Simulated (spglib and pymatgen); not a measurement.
Space group R-3c, hexagonal axes (No. 167); a = 8.7552 Å, b = 8.7552 Å, c = 22.5506 Å, α = 90.00°, β = 90.00°, γ = 120.00°

```
atom  site  symmetry       x       y       z
----  ----  --------  ------  ------  ------
Na      6b       -3.  0.0000  0.0000  0.0000
Sn     12c        3.  0.0000  0.0000  0.1458
P      18e        .2  0.2928  0.2928  0.7500
O      36f         1  0.1884  0.1666  0.0856
O      36f         1  0.0196  0.2071  0.1931
```

Problem. List the strongest reflections for Fe Kα radiation (λ = 1.93735 Å).

Solution. Simulated powder pattern, Fe Kα, λ = 1.93735 Å (kinematic, ideal powder, no thermal factors, no anomalous dispersion; the 30 strongest lines at most, above 1 %, up to 2θ = 90°):

```csv
2θ (°),I/Imax (%),hkl
17.71,21,(0 1 -1 2)
24.73,80,(1 0 -1 4)
25.57,100,(1 1 -2 0)
29.67,53,(1 1 -2 3)
35.87,47,(0 2 -2 4)
39.72,68,(1 1 -2 6)
39.84,7.1,(2 1 -3 1)
44.57,24,(2 1 -3 4)
45.07,37,(3 0 -3 0)
50.71,6.2,(2 0 -2 8)
52.53,6.2,(2 2 -4 0)
53.25,5.5,(1 0 -1 10)
55.02,10,(0 3 -3 6)+(3 0 -3 6)
57.63,17,(1 2 -3 8)
58.90,12,(1 3 -4 4)
59.97,8.3,(0 2 -2 10)
61.61,24,(2 2 -4 6)
66.27,20,(2 1 -3 10)
70.16,8.0,(3 1 -4 8)
71.29,11,(3 2 -5 4)
71.67,23,(4 1 -5 0)
75.87,6.1,(0 1 -1 14)
78.08,12,(1 3 -4 10)
79.53,17,(4 1 -5 6)+(1 4 -5 6)
81.60,8.0,(2 0 -2 14)
82.83,4.8,(0 5 -5 4)
83.19,5.8,(3 3 -6 0)
83.76,4.7,(4 0 -4 10)
87.24,9.5,(1 2 -3 14)
89.38,5.8,(3 2 -5 10)
```

Structure: Materials Project mp-22163, relaxed with DFT. (spglib and pymatgen; tolerance 0.01 Å.)
